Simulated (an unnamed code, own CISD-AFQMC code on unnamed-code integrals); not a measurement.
CH2OS, SMILES `OC=S` (H–O–C–S torsion 0°) (charge 0, multiplicity 1).

Cartesian coordinates (Å):
SMILES: OC=S
```xyz
5

O      0.9810     0.1747     0.2565
C     -0.3322     0.2020     0.1021
S     -1.2134    -0.8350    -0.7650
H      1.3195    -0.5832    -0.2470
H     -0.7549     1.0415     0.6534
```
Charge 0, spin multiplicity 1.

Frozen-core correlation energies in cc-pVDZ at a geometry from PBE0-D3(BJ)/def2-TZVP, on an HF energy of -511.41925 Ha (<S^2> = 0.00). Wave-function levels are from the unnamed code, the walk from an own CISD-AFQMC code on the unnamed code integrals (time step 0.005/Ha, trial state from CCSD amplitudes, largest double 0.11).

```json
[
 {"level": "MP2", "correlation energy (mHa)": "-449.5"},
 {"level": "CCSD", "correlation energy (mHa)": "-471.6"},
 {"level": "CCSD(T)", "correlation energy (mHa)": "-488.0"},
 {"level": "CCSDT(Q)", "correlation energy (mHa)": "-490.2"}
]
```

### Question
What correlation energy does phaseless AFQMC give, and where does it lie among these levels?

### Answer
-490.1 ± 0.4 mHa (one standard error). AFQMC minus each level: MP2 -40.6 mHa, CCSD -18.6 mHa, CCSD(T) -2.1 mHa, CCSDT(Q) +0.1 mHa.
